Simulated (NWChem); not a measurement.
Molecule: CH$_{4}$ClFOSi; SMILES CO[SiH](F)Cl

```xyz
9

Si     0.2670    -0.0572     0.3814
F      1.7476     0.0924    -0.2850
Cl    -0.5003    -1.8908    -0.1228
O     -0.7587     1.0742    -0.2498
C     -0.6015     2.4759    -0.0743
H      0.4331     0.0709     1.8570
H      0.2755     2.8613    -0.6387
H     -0.4794     2.7539     0.9975
H     -1.5121     2.9773    -0.4579
```
Atoms are numbered in this order, from 1.

All runs: NWChem. Pople sets run with spherical d functions. The geometry was optimised at PBE-D3(BJ)/def2-SVP. Ions are spin-unrestricted doublets at the neutral geometry. Hybrids' shares of exact exchange are those that their runs print; pure functionals count as 0. The functionals differ in more than this share.

| row | share of exact exchange | ΔSCF ionisation energy minus −ε(HOMO) (eV) |
|---|---|---|
| PBE/6-31G* | 0.00 | 3.38 |
| r2SCAN/6-31G* | 0.00 | 3.25 |
| B3LYP/6-31G* | 0.20 | 2.49 |
| BHandHLYP/6-31G* | 0.50 | 0.94 |
| Hartree-Fock/6-31G* | 1.00 | withheld |

Task: Fit a straight line of the last column on the one before it, predict the withheld value, and compare with the run.

Result: 
1. Means of the 4 shown rows: x = 0.175, y = 2.515. Slope Σ(x − x̄)(y − ȳ)/Σ(x − x̄)² = -0.7925/0.1675 = -4.731; intercept 3.343.
2. The shown rows scatter about the line by 0.071 (root mean square); the largest residual is +0.09, at B3LYP/6-31G*.
3. At x = 1.00 (Hartree-Fock/6-31G*; beyond the shown range) the line gives -1.39.
4. The run gives -2.33, -0.94 from the line, 13.3 times the scatter. The line crosses zero at a share of 0.71.
